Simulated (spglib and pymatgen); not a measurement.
Space group Pnnm (No. 58); a = 4.2816 Å, b = 4.7135 Å, c = 2.8235 Å, α = β = γ = 90.00°

```csv
atom,site,symmetry,x,y,z
Fe,4g,..m,0.2495,0.1564,0.5000
C,2a,..2/m,0.0000,0.0000,0.0000
```

List all atoms of the conventional cell.

6 atoms, in fractional coordinates:

```
atom       x       y       z
----  ------  ------  ------
Fe    0.2495  0.1564  0.5000
Fe    0.2505  0.6564  0.0000
Fe    0.7495  0.3436  0.0000
Fe    0.7505  0.8436  0.5000
C     0.0000  0.0000  0.0000
C     0.5000  0.5000  0.5000
```

Coordinates from mp-1871 of the Materials Project (computed, not measured). (spglib and pymatgen; tolerance 0.01 Å.)
